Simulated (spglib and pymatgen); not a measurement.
# KY2Cl7: one structure

Input:

```
KY2Cl7
1.0
    6.91535     0.00000     0.00000
    0.00000    12.59928     0.00000
   -0.04944     0.00000    12.83035
K Y Cl
4 8 28
Direct
  0.21540   0.79500   0.96430
  0.78460   0.20500   0.03570
  0.78460   0.29500   0.53570
  0.21540   0.70500   0.46430
  0.22650   0.46300   0.76310
  0.77350   0.53700   0.23690
  0.77350   0.96300   0.73690
  0.22650   0.03700   0.26310
  0.27590   0.16030   0.75220
  0.72410   0.83970   0.24780
  0.72410   0.66030   0.74780
  0.27590   0.33970   0.25220
  0.05660   0.02690   0.86930
  0.94340   0.97310   0.13070
  0.94340   0.52690   0.63070
  0.05660   0.47310   0.36930
  0.25110   0.31470   0.60370
  0.74890   0.68530   0.39630
  0.74890   0.81470   0.89630
  0.25110   0.18530   0.10370
  0.49240   0.32210   0.82810
  0.50760   0.67790   0.17190
  0.50760   0.82210   0.67190
  0.49240   0.17790   0.32810
  0.02120   0.07470   0.61710
  0.97880   0.92530   0.38290
  0.97880   0.57470   0.88290
  0.02120   0.42530   0.11710
  0.53900   0.05810   0.87430
  0.46100   0.94190   0.12570
  0.46100   0.55810   0.62570
  0.53900   0.44190   0.37430
  0.00450   0.29710   0.82650
  0.99550   0.70290   0.17350
  0.99550   0.79710   0.67350
  0.00450   0.20290   0.32650
  0.54150   0.08960   0.61770
  0.45850   0.91040   0.38230
  0.45850   0.58960   0.88230
  0.54150   0.41040   0.11770
```

Find the space group, the conventional cell and the occupied Wyckoff positions.

Monoclinic, point group 2/m, Pearson symbol mP40; the primitive cell holds 40 atoms. Sites, in one of the equivalent choices of origin:

Space group P2₁/c (No. 14); a = 6.9154 Å, b = 12.5993 Å, c = 12.8305 Å, α = γ = 90.00°, β = 90.22°

| atom | site | symmetry | x | y | z |
|---|---|---|---|---|---|
| K | 4e | 1 | 0.7846 | 0.2050 | 0.0357 |
| Y | 4e | 1 | 0.2265 | 0.0370 | 0.2631 |
| Y | 4e | 1 | 0.2759 | 0.3397 | 0.2522 |
| Cl | 4e | 1 | 0.0566 | 0.4731 | 0.3693 |
| Cl | 4e | 1 | 0.2511 | 0.1853 | 0.1037 |
| Cl | 4e | 1 | 0.4924 | 0.1779 | 0.3281 |
| Cl | 4e | 1 | 0.0212 | 0.4253 | 0.1171 |
| Cl | 4e | 1 | 0.5390 | 0.4419 | 0.3743 |
| Cl | 4e | 1 | 0.0045 | 0.2029 | 0.3265 |
| Cl | 4e | 1 | 0.5415 | 0.4104 | 0.1177 |

Structure: Materials Project mp-1211540, relaxed with DFT. (spglib and pymatgen; tolerance 0.01 Å.)
